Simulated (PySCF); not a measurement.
Gas-phase reaction: 2 HCN + N2 + 2 HCOOH ⇌ 4 NO + C4H6 (butadiene)

Computed with PySCF and rigid-rotor harmonic-oscillator thermochemistry at 1 bar. Table values come from the NASA 1993 polynomials. † marks an energy on the PBE0/def2-TZVP geometry and frequencies. CCSD(T) freezes the core. Open shells (unrestricted): NO (multiplicity 2, electronic degeneracy 4); the rest are closed-shell singlets. Spin-orbit splitting is ignored; it lowers the true energy and changes the entropy of NO. CCSD(T) isn't extrapolated to the basis-set limit; its ΔH°(298 K) is 915.9 kJ in def2-SVP and 956.3 kJ in def2-TZVPP. The harmonic model lacks anharmonicity and excited electronic states, which grow with temperature; levels with a mode under 35 cm⁻¹ are left out. Internal rotation in HCOOH, C4H6 (butadiene) is treated as a harmonic vibration of one conformer, which makes the entropy rough.

ΔH° and ΔS° at 298 K: table 962 kJ, 29 J/K; BLYP/def2-TZVP† 912 kJ, 30 J/K; CCSD(T)/def2-SVP† 916 kJ, 30 J/K; CCSD(T)/def2-TZVPP† 956 kJ, 30 J/K; HF/def2-TZVP† 822 kJ, 30 J/K.

Q: With the heat capacities included, give log10 K at 800, 1200, 1400, 1800, 2000 K for each.

A: 
```csv
T (K),table,BLYP/def2-TZVP†,CCSD(T)/def2-SVP†,CCSD(T)/def2-TZVPP†,HF/def2-TZVP†
800,-61.2,-57.9,-58.2,-60.8,-52.1
1200,-40.2,-38.0,-38.2,-40.0,-34.1
1400,-34.3,-32.3,-32.5,-34.0,-29.0
1800,-26.3,-24.7,-24.9,-26.0,-22.1
2000,-23.5,-22.1,-22.2,-23.2,-19.7
```
Ten kJ in ΔG° is worth 0.65 decades in K at 800 K and 0.26 at 2000 K. Holding ΔH° and ΔS° at their 298 K values would give -23.6 (table), -22.2 (BLYP/def2-TZVP†), -22.3 (CCSD(T)/def2-SVP†) at 2000 K.
